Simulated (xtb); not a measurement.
AlF, charge +1, doublet, from a rough starting geometry (GFN-xTB shapes and energies of metal compounds can be far from the true ones) (a state made from the parent by changing its charge; the spin is typed, not shown lowest); GFN2-xTB (xtb).

The xtb input:
```
$ xtb mol.xyz --gfn 2 --chrg 1 --uhf 1 --opt vtight --json

# file mol.xyz
2

Al    -0.45116883    -0.33023848    -0.53473293
F      0.45191924     0.33241322     0.61176420
```

It wrote (shortened):

```
   ID    Z sym.   atoms
    1   13 Al     1
    2    9 F      2

           -------------------------------------------------
          |                Calculation Setup                |
           -------------------------------------------------

           -------------------------------------------------
          |                 G F N 2 - x T B                 |
           -------------------------------------------------

          ...................................................
          :                      SETUP                      :
          :.................................................:
          :  # basis functions                  14          :
          :  # atomic orbitals                  13          :
          :  # shells                            5          :
          :  # electrons                         9          :
          :  max. iterations                   250          :
          :  Hamiltonian                  GFN2-xTB          :
          :  restarted?                      false          :
          :  GBSA solvation                  false          :
          :  PC potential                    false          :
          :  electronic temp.          300.0000000     K    :
          :  accuracy                    1.0000000          :
          :  -> integral cutoff          0.2500000E+02      :
          :  -> integral neglect         0.1000000E-07      :
          :  -> SCF convergence          0.1000000E-05 Eh   :
          :  -> wf. convergence          0.1000000E-03 e    :
          :  Broyden damping             0.4000000          :
          :  net charge                          1          :
          :  unpaired electrons                  1          :
          ...................................................

 iter      E             dE          RMSdq      gap      omega  full diag
   1     -5.2950267 -0.529503E+01  0.168E+01    4.30       0.0  T
   2     -5.3112620 -0.162353E-01  0.133E+01    4.55       1.0  T
   3     -5.3087507  0.251136E-02  0.405E+00    4.77       1.0  T
   4     -5.3104811 -0.173046E-02  0.308E+00    4.67       1.0  T
   5     -5.3131137 -0.263252E-02  0.441E-01    4.70       1.0  T
   6     -5.3132688 -0.155156E-03  0.311E-01    4.71       1.0  T
   7     -5.3134133 -0.144440E-03  0.359E-02    4.72       2.0  T
   8     -5.3134134 -0.124896E-06  0.195E-02    4.73       3.6  T
   9     -5.3134139 -0.558124E-06  0.975E-04    4.73      72.5  T
  10     -5.3134139 -0.954841E-09  0.135E-04    4.73     523.6  T

   *** convergence criteria satisfied after 10 iterations ***

         :::::::::::::::::::::::::::::::::::::::::::::::::::::
         ::                     SUMMARY                     ::
         :::::::::::::::::::::::::::::::::::::::::::::::::::::
         :: total energy              -5.294284927214 Eh    ::
         :: gradient norm              0.009318219040 Eh/a0 ::
         :: HOMO-LUMO gap              4.725074166612 eV    ::
         ::.................................................::
         :: SCC energy                -5.313413945667 Eh    ::
         :: -> isotropic ES            0.196386139855 Eh    ::
         :: -> anisotropic ES          0.000553510355 Eh    ::
         :: -> anisotropic XC          0.001815536742 Eh    ::
         :: -> dispersion             -0.000331864983 Eh    ::
         :: repulsion energy           0.019129018453 Eh    ::
         :: add. restraining           0.000000000000 Eh    ::
         :: total charge               1.000000000000 e     ::
         :::::::::::::::::::::::::::::::::::::::::::::::::::::

      -----------------------------------------------------------
     |                   =====================                   |
     |                        A N C O P T                        |
     |                   =====================                   |
     |               Approximate Normal Coordinate               |
[...]
 * total energy  :    -5.2942849 Eh     change       -0.2132960E-10 Eh
 * total energy  :    -5.2943288 Eh     change       -0.4390358E-04 Eh
 * total energy  :    -5.2943518 Eh     change       -0.2300212E-04 Eh
 * total energy  :    -5.2943519 Eh     change       -0.2588133E-07 Eh
   *** GEOMETRY OPTIMIZATION CONVERGED AFTER 4 ITERATIONS ***
         :: total energy              -5.294351858818 Eh    ::
[...]
         :: gradient norm              0.000093973887 Eh/a0 ::
         :: HOMO-LUMO gap              4.706382199328 eV    ::
         ::.................................................::
         :: SCC energy                -5.311902803655 Eh    ::
         :: -> isotropic ES            0.196207159446 Eh    ::
         :: -> anisotropic ES          0.000558428521 Eh    ::
         :: -> anisotropic XC          0.001771503608 Eh    ::
         :: -> dispersion             -0.000331878669 Eh    ::
         :: repulsion energy           0.017550944837 Eh    ::
         :: add. restraining           0.000000000000 Eh    ::
         :: total charge               1.000000000000 e     ::
         :::::::::::::::::::::::::::::::::::::::::::::::::::::

           -------------------------------------------------
          |                Property Printout                |
           -------------------------------------------------

    * Orbital Energies and Occupations

         #    Occupation            Energy/Eh            Energy/eV
      -------------------------------------------------------------
         1        2.0000           -1.1174419             -30.4071
         2        2.0000           -0.8381384             -22.8069
         3        2.0000           -0.8246277             -22.4393
         4        2.0000           -0.8246277             -22.4393
         5        1.0000           -0.7573705             -20.6091 (HOMO)
         6                         -0.5844142             -15.9027 (LUMO)
         7                         -0.5844142             -15.9027
         8                         -0.5517786             -15.0147
         9                         -0.4949463             -13.4682
        10                         -0.4949463             -13.4682
        11                         -0.3993493             -10.8668
        12                         -0.3993493             -10.8668
        13                          0.4602449              12.5239
      -------------------------------------------------------------
                  HL-Gap            0.1729564 Eh            4.7064 eV
             Fermi-level           -0.7307799 Eh          -19.8855 eV

     #   Z          covCN         q      C6AA      α(0)
     1  13 Al       0.672     1.052   317.332    46.435
     2   9 F        0.672    -0.052     9.829     3.701

 Mol. C6AA /au·bohr⁶  :        411.804022
 Mol. C8AA /au·bohr⁸  :      34009.326996
 Mol. α(0) /au        :         50.135472

Wiberg/Mayer (AO) data.
largest (>0.10) Wiberg bond orders for each atom

 ---------------------------------------------------------------------------
     #   Z sym  total        # sym  WBO       # sym  WBO       # sym  WBO
 ---------------------------------------------------------------------------
     1  13 Al   1.594 --     2 F    1.594
     2   9 F    1.594 --     1 Al   1.594
 ---------------------------------------------------------------------------

Topologies differ in total number of bonds
Writing topology from bond orders to xtbtopo.mol

molecular dipole:
                 x           y           z       tot (Debye)
 q only:       -0.947      -0.694      -1.131
   full:       -1.186      -0.868      -1.433       5.218
molecular quadrupole (traceless):
                xx          xy          yy          xz          yz          zz
 q only:        0.030       0.809      -0.484       1.301       0.952       0.454
  q+dip:        0.018       1.300      -0.806       2.127       1.557       0.788
   full:        0.093       0.195      -0.035       0.214       0.154      -0.059

optimized geometry written to: xtbopt.xyz

           -------------------------------------------------
          | TOTAL ENERGY               -5.294351858818 Eh   |
          | GRADIENT NORM               0.000093973887 Eh/α |
          | HOMO-LUMO GAP               4.706382199328 eV   |
           -------------------------------------------------
```
